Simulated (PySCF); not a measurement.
Gas-phase reaction: 2 TaCl4NH2 → 2 TaCl3NH + Cl2 + 2 H

Computed with PySCF and rigid-rotor harmonic-oscillator thermochemistry at 1 bar. † marks an energy on the PBE0/def2-TZVP geometry and frequencies. MP2 freezes the core. Open shells (unrestricted): H (multiplicity 2); the rest are closed-shell singlets. Ta: scalar-relativistic def2 core potential, no spin-orbit coupling. TaCl4NH2, TaCl3NH: computed as isolated molecules; such fragments, hydroxides, amides, oligomers or adducts are transient or little studied in the gas. MP2 isn't extrapolated to the basis-set limit.

BLYP/def2-TZVP† gives ΔH°(298 K) = 790 kJ.

### Question
What do LDA/def2-TZVP†, M06-2X/def2-TZVP†, MP2/def2-SVP† give?

### Answer
LDA/def2-TZVP†: 949 kJ; M06-2X/def2-TZVP†: 854 kJ; MP2/def2-SVP†: 782 kJ. For scale, ΔH°(298 K) is 790 kJ at this level, 863 kJ at ωB97M-V/def2-TZVP†, and runs from 743 to 949 kJ over the 16 levels computed.
